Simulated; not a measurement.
# Sr2TeSe: complex band structure, part 2 of 2

A new crystal, Sr2TeSe: structure, gap and complex bands. It is built by putting Te for S in the Sr2SeS structure of space group R-3m, with the volume rescaled by atomic radii. The parent structure comes from the Materials Project.

PBEsol DFT, plane waves, PAW files (the session's first sound run).

So far, gap on path (eV): step 3 (band edges) 1.60.

The structure was built from a prototype and need not be the compound's stable phase.

### Step 6. A check of the settings: output.transmission.temperature = 400.0 (continued)

K parallel (0.5, 0); values up to 1.5 1/Å, a degenerate pair printed once or twice; energies at which all values exceed this have no row. The Im kz of the slowest decaying states by energy, zero at the highest filled level on the SCF mesh:

```csv
energy (eV),decay 1 (Å⁻¹),decay 2 (Å⁻¹),decay 3 (Å⁻¹),decay 4 (Å⁻¹)
-1.00,0.300,0.328,0.633,1.24
-0.73,0.112,0.392,0.622,1.21
-0.46,0.180,0.347,0.430,0.607
-0.19,0.215,0.452,0.458,0.590
-0.01,0.228,0.462,0.502,0.578
0.26,0.238,0.470,0.547,0.558
0.53,0.237,0.472,0.540,0.576
0.80,0.225,0.467,0.522,0.595
1.07,0.198,0.457,0.508,0.607
1.34,0.149,0.442,0.495,0.612
1.61,0.424,0.482,0.613,0.981
1.79,0.411,0.474,0.610,0.959
2.06,0.392,0.459,0.604,0.926
2.33,0.371,0.442,0.593,0.891
2.60,0.347,0.423,0.579,0.854
```

The temperature enters the conductance and not T(E) itself. No conductance was computed here for it to change.

### Step 7. The same cell, other settings: output.transmission.temperature = 200.0

This step: PBEsol DFT, plane waves, PAW files; complex bands by layer matching along the plane's normal; changed: output.transmission.temperature = 200.0.

Input file input.yaml:

```yaml
crystal:
  lattice:
    - [4.518543791, 0.0, 0.0]
    - [2.259271896, 3.913173711, 0.0]
    - [2.259271896, 1.304391237, 7.409021554]
  atoms:
    - { symbol: Sr, position: [0.7448795652, 0.7448795652, 0.7653613044] }
    - { symbol: Sr, position: [0.2551204348, 0.2551204348, 0.2346386956] }
    - { symbol: Se, position: [0.0, 0.0, 0.0] }
    - { symbol: Te, position: [0.5, 0.5, 0.5] }
kpoints:
  mp_grid: { grid: [6, 6, 6] }
scf:
  occupations: { method: fixed }
hamiltonian:
  xc: pbesol
output:
  eigenvalues: true
  transmission:
    leads: [[0, 0]]
    kpoints: [[0.0, 0.0], [-0.5, -0.5], [0.5, 0.0]]
    e_range: [-1.0, 2.6]
    de: 0.09
    temperature: 200.0
```

Launch:

```sh
$ dft run input.yaml --threads 2 --pin off --max-ram 4096MiB --backend cpu --events-out ev --progress --plain --runs-dir out
```

Elapsed: 21 s, on 2 threads of Intel Xeon Platinum 8488C (Sapphire Rapids), shared host; peak memory 0.58 GiB.

K parallel (0, 0); values up to 1.5 1/Å, a degenerate pair printed once or twice; energies at which all values exceed this have no row. The Im kz of the slowest decaying states by energy, zero at the highest filled level on the SCF mesh:

```csv
energy (eV),decay 1 (Å⁻¹),decay 2 (Å⁻¹),decay 3 (Å⁻¹),decay 4 (Å⁻¹)
-1.00,0.200,0.869,0.977,-
-0.82,0.202,0.853,0.959,-
-0.73,0.192,0.845,0.950,-
-0.55,0.148,0.829,0.931,-
-0.46,0.104,0.821,0.921,-
-0.28,0.804,0.901,-,-
-0.10,0.0716,0.787,0.881,-
-0.01,0.0945,0.778,0.871,-
0.17,0.125,0.170,0.760,0.849
0.26,0.136,0.204,0.751,0.839
0.44,0.152,0.249,0.732,0.816
0.62,0.164,0.280,0.712,0.794
0.71,0.168,0.291,0.702,0.782
0.89,0.174,0.309,0.682,0.758
0.98,0.176,0.316,0.671,0.745
1.16,0.177,0.326,0.649,0.720
1.34,0.175,0.333,0.626,0.693
1.43,0.173,0.334,0.614,0.679
1.61,0.167,0.336,0.589,0.650
1.70,0.163,0.336,0.576,0.636
1.88,0.152,0.333,0.549,0.605
2.06,0.135,0.328,0.520,0.572
2.15,0.125,0.324,0.504,0.555
2.33,0.0960,0.315,0.470,0.520
2.42,0.0743,0.309,0.452,0.501
2.60,0.293,0.412,0.462,-
```

K parallel (-0.5, -0.5); values up to 1.5 1/Å, a degenerate pair printed once or twice; energies at which all values exceed this have no row. The Im kz of the slowest decaying states by energy, zero at the highest filled level on the SCF mesh:

```csv
energy (eV),decay 1 (Å⁻¹),decay 2 (Å⁻¹),decay 3 (Å⁻¹),decay 4 (Å⁻¹)
-1.00,0.300,0.328,0.633,1.24
-0.82,0.0623,0.194,0.375,0.626
-0.73,0.112,0.392,0.622,1.21
-0.55,0.163,0.280,0.419,0.612
-0.46,0.180,0.347,0.430,0.607
-0.28,0.205,0.430,0.446,0.596
-0.10,0.222,0.458,0.482,0.584
-0.01,0.228,0.462,0.502,0.578
0.17,0.236,0.468,0.534,0.565
0.26,0.238,0.470,0.547,0.558
0.44,0.239,0.472,0.546,0.568
0.62,0.234,0.471,0.534,0.583
0.71,0.230,0.470,0.528,0.590
0.89,0.218,0.464,0.517,0.600
0.98,0.209,0.461,0.512,0.604
1.16,0.185,0.452,0.503,0.609
1.34,0.149,0.442,0.495,0.612
1.43,0.123,0.436,0.491,0.613
1.61,0.424,0.482,0.613,0.981
1.70,0.418,0.478,0.612,0.970
1.88,0.405,0.469,0.609,0.949
2.06,0.392,0.459,0.604,0.926
2.15,0.385,0.454,0.600,0.915
2.33,0.371,0.442,0.593,0.891
2.42,0.363,0.436,0.589,0.879
2.60,0.347,0.423,0.579,0.854
```

K parallel (0.5, 0); values up to 1.5 1/Å, a degenerate pair printed once or twice; energies at which all values exceed this have no row. Im kz of the slowest decaying states against energy, zero at the highest filled level on the SCF mesh:

```csv
energy (eV),decay 1 (Å⁻¹),decay 2 (Å⁻¹),decay 3 (Å⁻¹),decay 4 (Å⁻¹)
-1.00,0.300,0.328,0.633,1.24
-0.73,0.112,0.392,0.622,1.21
-0.46,0.180,0.347,0.430,0.607
-0.19,0.215,0.452,0.458,0.590
-0.01,0.228,0.462,0.502,0.578
0.26,0.238,0.470,0.547,0.558
0.53,0.237,0.472,0.540,0.576
0.80,0.225,0.467,0.522,0.595
1.07,0.198,0.457,0.508,0.607
1.34,0.149,0.442,0.495,0.612
1.61,0.424,0.482,0.613,0.981
1.79,0.411,0.474,0.610,0.959
2.06,0.392,0.459,0.604,0.926
2.33,0.371,0.442,0.593,0.891
2.60,0.347,0.423,0.579,0.854
```

The temperature enters the conductance and not T(E) itself. No conductance was computed here for it to change.

### Step 8. What came out

* band gap: 1.60 eV
* least decay constant at mid-gap, normal to (001): 0.172 Å⁻¹
* least decay constant at mid-gap, normal to (101): 0.154 Å⁻¹

What this shows: With PBEsol, the slowest decay at the wavevectors tried is κ = 0.154 Å⁻¹, normal to (101). Through such a film the transmission near mid-gap falls as exp(−2κd), a factor of ten every 7.5 Å. The directions tried decay at nearly the same rate. A free electron under a barrier of half the gap would need a mass of 0.11 mₑ to decay at this rate. The compound is made up by substitution; its stability against other phases and against distortions of the cell's symmetry was not tested. A semilocal functional narrows gaps, while spin-orbit coupling, left out here, narrows them in compounds of heavy elements, so the error in κ can go either way.

[Logs are printed without paths, hosts, clocks, repeated set-up lines and the standing remarks that a program may print on its own settings, such as how far it seeks lower states.]

[Hosts, paths, dates, database ids (printed as entryN), source tags and the programs' standing remarks are cut or masked in the printed files.]

[New means built here by substitution; the compound itself may be known and measured.]
